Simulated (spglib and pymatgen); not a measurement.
# Er₂Fe₆Co₆P₇ in P-6

```cif
data_Co6Er2Fe6P7
_chemical_formula_sum 'Er2 Fe6 Co6 P7'
_space_group_name_H-M_alt 'P-6'
_space_group_IT_number 174
_space_group_name_Hall 'P -6'
_cell_length_a 8.98232
_cell_length_b 8.98232
_cell_length_c 3.60731
_cell_angle_alpha 90.000
_cell_angle_beta 90.000
_cell_angle_gamma 120.000
loop_
_atom_site_label
_atom_site_type_symbol
_atom_site_symmetry_multiplicity
_atom_site_Wyckoff_symbol
_atom_site_fract_x
_atom_site_fract_y
_atom_site_fract_z
_atom_site_occupancy
Er1 Er 1 b 0.00000 0.00000 0.50000 1
Er2 Er 1 c 0.33333 0.66667 0.00000 1
Fe1 Fe 3 k 0.44680 0.23660 0.50000 1
Fe2 Fe 3 k 0.10040 0.38350 0.50000 1
Co1 Co 3 j 0.23470 0.27100 0.00000 1
Co2 Co 3 j 0.51220 0.05950 0.00000 1
P1 P 1 e 0.66667 0.33333 0.00000 1
P2 P 3 k 0.07020 0.62410 0.50000 1
P3 P 3 j 0.25810 0.03540 0.00000 1
```

Q: Which tensor components does the point group allow?

A: 
| Property | Value |
|---|---|
| Point group | -6 |
| Centre of inversion | no |
| Chiral (Sohncke) group | no |
| Spontaneous polarisation | forbidden |
| Dielectric tensor | 2 independent; non-zero ε11, ε22, ε33 |
| Piezoelectric tensor | 2 independent; non-zero d11, d12, d16, d21, d22, d26 |
| Elastic tensor | 5 independent; non-zero C11, C12, C13, C22, C23, C33, C44, C55, C66 |

(Cartesian frame: a along x, b in the xy plane; Voigt indices.)

Structure: Materials Project mp-1225690, relaxed with DFT. Analysis: spglib and pymatgen, 0.01 Å.
